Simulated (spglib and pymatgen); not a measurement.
# Sm4Se3O4 in Amm2

Space group Amm2 (No. 38); a = 8.392 Å, b = 3.952 Å, c = 12.752 Å, α = 90.00°, β = 90.00°, γ = 90.00°

```tsv
atom	site	symmetry	x	y	z
Sm	4c	.m.	0.2378	0.0000	0.6818
Sm	2b	mm2	0.5000	0.5000	0.5170
Sm	2a	mm2	0.0000	0.0000	0.0018
Se	2a	mm2	0.0000	0.0000	0.3143
Se	4c	.m.	0.3508	0.0000	0.3542
O	2b	mm2	0.5000	0.5000	0.1146
O	4c	.m.	0.2444	0.0000	0.0867
O	2a	mm2	0.0000	0.0000	0.5892
```

The cell is strained by +3 % along [010]; perpendicular directions and fractional coordinates are kept.

Task: What space group results, and how do the sites split?

Result: Orthorhombic, point group mm2 (order 4, from 4), Pearson symbol oS22. (No energy is implied.) Sites in one of the equivalent settings:

Space group Amm2 (No. 38); a = 8.3919 Å, b = 4.0703 Å, c = 12.7517 Å, α = β = γ = 90.00°

| atom | site | symmetry | x | y | z |
|---|---|---|---|---|---|
| Sm | 4c | .m. | 0.2378 | 0.0000 | 0.6818 |
| Sm | 2b | mm2 | 0.5000 | 0.5000 | 0.5170 |
| Sm | 2a | mm2 | 0.0000 | 0.0000 | 0.0018 |
| Se | 2a | mm2 | 0.0000 | 0.0000 | 0.3143 |
| Se | 4c | .m. | 0.3508 | 0.0000 | 0.3542 |
| O | 2b | mm2 | 0.5000 | 0.5000 | 0.1146 |
| O | 4c | .m. | 0.2444 | 0.0000 | 0.0867 |
| O | 2a | mm2 | 0.0000 | 0.0000 | 0.5892 |

Structure: Materials Project mp-550117, relaxed with DFT. Worked out with spglib and pymatgen to 0.01 Å.
